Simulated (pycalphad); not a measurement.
**Freezing of Cu-Cr alloys with rising Cr**

Source of the numbers: pycalphad with the COST 507 light-alloy database (1999); pressure 1 atm. The database dates from 1999; later assessments differ in places, in temperatures and in the compounds included. Phase fractions are per mole of atoms.

Scheil-Gulliver runs (no diffusion in the solid, steps of 4 K) beside full equilibrium.

```csv
alloy,liquidus (°C),"Scheil, half solid (°C)","Scheil, 80 % solid (°C)","Scheil, invariant end (°C)",liquid left at that end,equilibrium solidus (°C)
Cu-2.096Cr (wt.%),1141,at the invariant end,at the invariant end,1075,0.99,1075
Cu-3.148Cr (wt.%),1222,at the invariant end,at the invariant end,1075,0.98,1075
Cu-4.212Cr (wt.%),1279,at the invariant end,at the invariant end,1075,0.97,1075
Cu-6.348Cr (wt.%),1355,at the invariant end,at the invariant end,1075,0.94,1075
```
